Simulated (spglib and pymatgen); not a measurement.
**NaFeN: one structure**

An unreduced description of a crystal follows.

```yaml
crystal:
  lattice:
    - [-4.16201, 3.39931, -8.58218]
    - [-3.40824, 0.55373, -9.04063]
    - [-1.94798, -2.17243, 0.60131]
  atoms:
    - { symbol: Fe, position: [0.61333, 0.73586, 0.94982] }
    - { symbol: Fe, position: [0.61333, 0.23586, 0.94982] }
    - { symbol: N, position: [0.94666, 0.95014, 0.61649] }
    - { symbol: N, position: [0.27999, 0.11681, 0.28315] }
    - { symbol: Na, position: [0.27999, 0.81172, 0.28315] }
    - { symbol: Na, position: [0.94666, 0.64505, 0.61649] }
```

Q: Determine the space group and list the independent atoms.

A: Hexagonal, point group 6mm, Pearson symbol hP6; the primitive cell holds 6 atoms. Sites, in one of the equivalent choices of origin:

Space group P6₃mc (No. 186); a = b = 2.9792 Å, c = 9.6776 Å, α = β = 90.00°, γ = 120.00°

```
atom  site  symmetry       x       y       z
----  ----  --------  ------  ------  ------
Na      2b       3m.  0.3333  0.6667  0.2607
Fe      2a       3m.  0.0000  0.0000  0.0182
N       2b       3m.  0.6667  0.3333  0.0658
```

Structure: Materials Project mp-1245896, relaxed with DFT. Worked out with spglib and pymatgen to 0.01 Å.
